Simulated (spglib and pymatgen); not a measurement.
An unreduced description of a crystal follows.

```yaml
crystal:
  lattice:
    - [-6.80141, -3.20487, 7.80082]
    - [-1.44119, -2.01896, -2.08601]
    - [2.07072, -2.34719, 0.84111]
  atoms:
    - { symbol: Mg, position: [0.29928, 0.83038, 0.22091] }
    - { symbol: Ru, position: [0.95192, 0.83038, 0.22091] }
    - { symbol: Ru, position: [0.64664, 0.83038, 0.22091] }
    - { symbol: Sc, position: [0.79928, 0.33038, 0.72091] }
    - { symbol: Sc, position: [0.08473, 0.33038, 0.72091] }
    - { symbol: Sc, position: [0.51383, 0.33038, 0.72091] }
```

Task: Reduce this cell to its standard setting and name the space group.

Result: Tetragonal, point group 4/mmm, Pearson symbol tP6; the primitive cell holds 6 atoms. Sites, in one of the equivalent choices of origin:

Space group P4/mmm (No. 123); a = 3.2411 Å, b = 3.2411 Å, c = 10.8344 Å, α = 90.00°, β = 90.00°, γ = 90.00°

```csv
atom,site,symmetry,x,y,z
Mg,1d,4/mmm,0.5000,0.5000,0.5000
Sc,1a,4/mmm,0.0000,0.0000,0.0000
Sc,2g,4mm,0.0000,0.0000,0.2854
Ru,2h,4mm,0.5000,0.5000,0.1526
```

Coordinates from mp-1018799 of the Materials Project (computed, not measured). Analysis: spglib and pymatgen, 0.01 Å.
